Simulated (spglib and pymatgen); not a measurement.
Space group Pbam (No. 55); a = 9.1850 Å, b = 11.5482 Å, c = 3.6717 Å, α = 90.00°, β = 90.00°, γ = 90.00°

| atom | site | symmetry | x | y | z |
|---|---|---|---|---|---|
| Tb | 4g | ..m | 0.3228 | 0.4138 | 0.0000 |
| Tb | 4g | ..m | 0.4442 | 0.1265 | 0.0000 |
| B | 4h | ..m | 0.0539 | 0.0675 | 0.5000 |
| B | 4h | ..m | 0.2467 | 0.0800 | 0.5000 |
| B | 4h | ..m | 0.2901 | 0.2326 | 0.5000 |
| B | 4h | ..m | 0.1325 | 0.3138 | 0.5000 |
| B | 4h | ..m | 0.4844 | 0.2869 | 0.5000 |
| B | 4h | ..m | 0.1127 | 0.4687 | 0.5000 |
| Os | 4g | ..m | 0.1374 | 0.1783 | 0.0000 |

Question: What layers does a cut along (001) meet, and what is the surface unit cell?

Answer: Surface mesh 9.185 Å × 11.548 Å, angle 90.0°, area 106.07 Å². The stacking repeats (up to a lateral shift) every 3.672 Å. Layers (atoms within 0.1 Å grouped), per mesh:

```json
[
 {"layer": "1", "height (Å)": "0.00", "atoms": "Os4 Tb8", "gap to next (Å)": "1.84"},
 {"layer": "2", "height (Å)": "1.84", "atoms": "B24", "gap to next (Å)": "1.84"}
]
```

Structure: Materials Project mp-1200538, relaxed with DFT. By spglib and pymatgen, symprec 0.01 Å.
